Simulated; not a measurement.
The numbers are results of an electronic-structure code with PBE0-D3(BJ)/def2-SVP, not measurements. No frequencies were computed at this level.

Input for the program:
```yaml
crystal:
  periodic: [false, false, false]
  atoms:
    - { symbol: C, position_ang: [-2.146441, -0.936853, -1.577967] }
    - { symbol: Si, position_ang: [-1.389532, -0.080841, -0.054658] }
    - { symbol: C, position_ang: [-2.365379, 1.490515, 0.397777] }
    - { symbol: C, position_ang: [-1.073232, -1.24087, 1.405583] }
    - { symbol: C, position_ang: [0.23709, -1.326861, 1.656431] }
    - { symbol: C, position_ang: [1.125199, -0.551293, 0.801996] }
    - { symbol: C, position_ang: [2.506367, -0.520811, 0.917598] }
    - { symbol: C, position_ang: [3.248521, 0.257788, 0.043267] }
    - { symbol: C, position_ang: [2.616396, 1.00027, -0.938982] }
    - { symbol: C, position_ang: [1.232393, 0.970339, -1.055576] }
    - { symbol: C, position_ang: [0.478174, 0.200992, -0.193948] }
    - { symbol: H, position_ang: [-2.143207, -0.272268, -2.436112] }
    - { symbol: H, position_ang: [-3.175405, -1.225107, -1.388071] }
    - { symbol: H, position_ang: [-1.592773, -1.830732, -1.846795] }
    - { symbol: H, position_ang: [-1.93725, 1.98847, 1.261827] }
    - { symbol: H, position_ang: [-2.365834, 2.196031, -0.427053] }
    - { symbol: H, position_ang: [-3.398758, 1.251203, 0.627505] }
    - { symbol: H, position_ang: [-1.798516, -1.782476, 1.99062] }
    - { symbol: H, position_ang: [0.666684, -1.930174, 2.445254] }
    - { symbol: H, position_ang: [3.001317, -1.100634, 1.684805] }
    - { symbol: H, position_ang: [4.32561, 0.285055, 0.129122] }
    - { symbol: H, position_ang: [3.202022, 1.604903, -1.616928] }
    - { symbol: H, position_ang: [0.746554, 1.553353, -1.825693] }
basis:
  gaussian: { orbitals: def2-svp }
hamiltonian:
  xc: pbe0
  dispersion: d3bj
relax:
  max_steps: 150
```

Output:

```
Functional definition: PBE0
2499 factors; integrals over basis functions are off by at most 4.8e-4 eV
mean field evaluation 1: about -18403.3563 eV, gradient 7.5e1 eV
mean field evaluation 2: about -18403.3139 eV, gradient 7.5e1 eV
mean field evaluation 4: about -18417.7722 eV, gradient 4.4e0 eV
mean field evaluation 8: about -18417.8774 eV, gradient 1.0e-1 eV
mean field evaluation 16: about -18417.8774 eV, gradient 3.7e-5 eV
mean field -18417.87741833 eV, -676.8445110379 hartree, gradient 3.7e-5 eV, S^2 0.000000; 0 other end points of the search recorded, 0 dependent functions left out
reference -18417.87745523 eV, -676.8445123941 hartree; 43, 43 occupied and 175, 175 virtual orbitals, 2499 factors
relax step   1: F+E_penalty+E_count = -18418.54164509 eV  Δ(F+E_penalty+E_count) = +0.000e0 eV  max|allowed force component| = 7.506e-1 eV/Å  Δτ_max = 0.0000 Å  (31 SCF iters, accepted)
these checks for a lower state are left out or cut short: starts, cluster_reference, orbital_swaps, neighbouring_geometries, increment
2499 factors; integrals over basis functions are off by at most 4.8e-4 eV
mean field -18417.97485015 eV, -676.8480915913 hartree, gradient 1.1e-5 eV, S^2 0.000000; 0 other end points of the search recorded, 0 dependent functions left out
reference -18417.97488717 eV, -676.8480929518 hartree; 43, 43 occupied and 175, 175 virtual orbitals, 2499 factors
relax step   2: F+E_penalty+E_count = -18418.63965453 eV  Δ(F+E_penalty+E_count) = -9.801e-2 eV  max|allowed force component| = 2.593e-1 eV/Å  Δτ_max = 0.0466 Å  (34 SCF iters, accepted)
these checks for a lower state are left out or cut short: starts, cluster_reference, orbital_swaps, neighbouring_geometries, increment
2499 factors; integrals over basis functions are off by at most 4.9e-4 eV
mean field evaluation 32: about -18417.9810 eV, gradient 1.1e-5 eV
mean field -18417.98095353 eV, -676.8483158863 hartree, gradient 1.1e-5 eV, S^2 0.000000; 0 other end points of the search recorded, 0 dependent functions left out
reference -18417.98099060 eV, -676.8483172485 hartree; 43, 43 occupied and 175, 175 virtual orbitals, 2499 factors
relax step   3: F+E_penalty+E_count = -18418.64630087 eV  Δ(F+E_penalty+E_count) = -6.646e-3 eV  max|allowed force component| = 4.787e-2 eV/Å  Δτ_max = 0.0103 Å  (35 SCF iters, accepted)
these checks for a lower state are left out or cut short: starts, cluster_reference, orbital_swaps, neighbouring_geometries, increment
2499 factors; integrals over basis functions are off by at most 4.9e-4 eV
mean field -18417.98108980 eV, -676.8483208940 hartree, gradient 1.3e-5 eV, S^2 0.000000; 0 other end points of the search recorded, 0 dependent functions left out
reference -18417.98112686 eV, -676.8483222561 hartree; 43, 43 occupied and 175, 175 virtual orbitals, 2499 factors
relax step   4: F+E_penalty+E_count = -18418.64657358 eV  Δ(F+E_penalty+E_count) = -2.727e-4 eV  max|allowed force component| = 1.462e-2 eV/Å  Δτ_max = 0.0023 Å  (27 SCF iters, accepted)
these checks for a lower state are left out or cut short: starts, cluster_reference, orbital_swaps, neighbouring_geometries, increment
2499 factors; integrals over basis functions are off by at most 4.9e-4 eV
mean field -18417.98112142 eV, -676.8483220563 hartree, gradient 6.9e-5 eV, S^2 0.000000; 0 other end points of the search recorded, 0 dependent functions left out
reference -18417.98115849 eV, -676.8483234185 hartree; 43, 43 occupied and 175, 175 virtual orbitals, 2499 factors
relax step   5: F+E_penalty+E_count = -18418.64659943 eV  Δ(F+E_penalty+E_count) = -2.585e-5 eV  max|allowed force component| = 1.784e-2 eV/Å  Δτ_max = 0.0024 Å  (24 SCF iters, accepted)
these checks for a lower state are left out or cut short: starts, cluster_reference, orbital_swaps, neighbouring_geometries, increment
2499 factors; integrals over basis functions are off by at most 4.9e-4 eV
mean field -18417.98112421 eV, -676.8483221586 hartree, gradient 3.5e-5 eV, S^2 0.000000; 0 other end points of the search recorded, 0 dependent functions left out
reference -18417.98116128 eV, -676.8483235209 hartree; 43, 43 occupied and 175, 175 virtual orbitals, 2499 factors
relax step   6: F+E_penalty+E_count = -18418.64660937 eV  Δ(F+E_penalty+E_count) = -9.940e-6 eV  max|allowed force component| = 2.996e-3 eV/Å  Δτ_max = 0.0006 Å  (23 SCF iters, accepted)
2499 factors; integrals over basis functions are off by at most 4.9e-4 eV
mean field evaluation 64: about -18417.9811 eV, gradient 4.6e-3 eV
mean field -18417.98112421 eV, -676.8483221586 hartree, gradient 3.5e-5 eV, S^2 0.000000; 1 other end points of the search recorded, 0 dependent functions left out
reference -18417.98116128 eV, -676.8483235209 hartree; 43, 43 occupied and 175, 175 virtual orbitals, 2499 factors
Total energy: -18418.64664644 eV, -676.8727796496 hartree
Atom 0 at    -2.134931    -0.925756    -1.551668 Å, force    -0.000819    -0.000001    -0.000334 eV/Å
Atom 1 at    -1.388281    -0.089194    -0.044257 Å, force    -0.000188    -0.000243     0.000278 eV/Å
Atom 2 at    -2.350472     1.463944     0.393417 Å, force    -0.000840     0.000238    -0.000140 eV/Å
Atom 3 at    -1.117608    -1.248254     1.409737 Å, force    -0.001752    -0.000656     0.000612 eV/Å
Atom 4 at     0.207023    -1.329694     1.656580 Å, force     0.002996     0.001734    -0.001798 eV/Å
Atom 5 at     1.112427    -0.546023     0.794106 Å, force    -0.001926    -0.001658     0.001824 eV/Å
Atom 6 at     2.502572    -0.518127     0.913880 Å, force     0.000698     0.001017    -0.001172 eV/Å
Atom 7 at     3.254887     0.264633     0.035563 Å, force    -0.000071    -0.000760     0.000926 eV/Å
Atom 8 at     2.625189     1.014805    -0.955865 Å, force    -0.000815     0.000091    -0.000202 eV/Å
Atom 9 at     1.230752     0.987595    -1.076959 Å, force    -0.000093     0.000113    -0.000149 eV/Å
Atom 10 at     0.465717     0.213536    -0.210740 Å, force     0.001173     0.000276    -0.000209 eV/Å
Atom 11 at    -2.118724    -0.248884    -2.420620 Å, force     0.000242    -0.000033    -0.000084 eV/Å
Atom 12 at    -3.182006    -1.213269    -1.366942 Å, force     0.000292     0.000102    -0.000125 eV/Å
Atom 13 at    -1.568043    -1.832064    -1.811633 Å, force     0.000343     0.000041     0.000285 eV/Å
Atom 14 at    -1.909813     1.957142     1.272572 Å, force     0.000369    -0.000249     0.000049 eV/Å
Atom 15 at    -2.337707     2.178967    -0.444482 Å, force     0.000229     0.000114     0.000036 eV/Å
Atom 16 at    -3.402159     1.227566     0.619765 Å, force     0.000289     0.000133    -0.000099 eV/Å
Atom 17 at    -1.841596    -1.803406     2.011561 Å, force     0.000818     0.000000     0.000090 eV/Å
Atom 18 at     0.638290    -1.942646     2.457430 Å, force    -0.000759    -0.000360     0.000358 eV/Å
Atom 19 at     2.998768    -1.106071     1.691203 Å, force    -0.000337    -0.000168     0.000169 eV/Å
Atom 20 at     4.343710     0.288594     0.126780 Å, force    -0.000185     0.000113    -0.000159 eV/Å
Atom 21 at     3.221590     1.624652    -1.639023 Å, force    -0.000121     0.000084    -0.000117 eV/Å
Atom 22 at     0.750415     1.581954    -1.860404 Å, force     0.000454     0.000072    -0.000038 eV/Å
Dipole moment:    -0.083025     0.029205    -0.045081 e Å
```

Cost: about 4 core-minutes (a rough figure).
